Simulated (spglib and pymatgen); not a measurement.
**KSrCeSbO6: one structure**

A powder of KSrCeSbO6 is cubic.

Simulated powder pattern, Co Kα, λ = 1.79026 Å (kinematic, ideal powder, no thermal factors, no anomalous dispersion; the 18 strongest lines at most, above 1 %, up to 2θ = 90°):

```json
[
 {"2θ (°)": "21.11", "I/Imax (%)": "3.9"},
 {"2θ (°)": "24.42", "I/Imax (%)": "26"},
 {"2θ (°)": "34.81", "I/Imax (%)": "100"},
 {"2θ (°)": "41.07", "I/Imax (%)": "2.7"},
 {"2θ (°)": "50.05", "I/Imax (%)": "33"},
 {"2θ (°)": "54.90", "I/Imax (%)": "1.4"},
 {"2θ (°)": "56.45", "I/Imax (%)": "10"},
 {"2θ (°)": "62.41", "I/Imax (%)": "38"},
 {"2θ (°)": "73.49", "I/Imax (%)": "20"},
 {"2θ (°)": "78.77", "I/Imax (%)": "5.0"},
 {"2θ (°)": "83.96", "I/Imax (%)": "18"}
]
```

### Question
What lattice and cell parameters give these lines?

### Answer
With 1/d² = (h² + k² + l²)/a², the values of sin²θ stand in the ratios 3 : 4 : 8 : 11 : 16 : 19 : 20 : 24 : 32 : 36 : 40. Centring F, a = b = c = 8.4643 Å, α = β = γ = 90.00°. Lines: 21.11° (111), 24.42° (200), 34.81° (220), 41.07° (311), 50.05° (400), 54.90° (331), 56.45° (420), 62.41° (422), 73.49° (440), 78.77° (442)+(600), 83.96° (620). The structure behind the pattern has space group F-43m (No. 216); the lines alone need not fix it.

Coordinates from mp-1522476 of the Materials Project (computed, not measured). (spglib and pymatgen; tolerance 0.01 Å.)
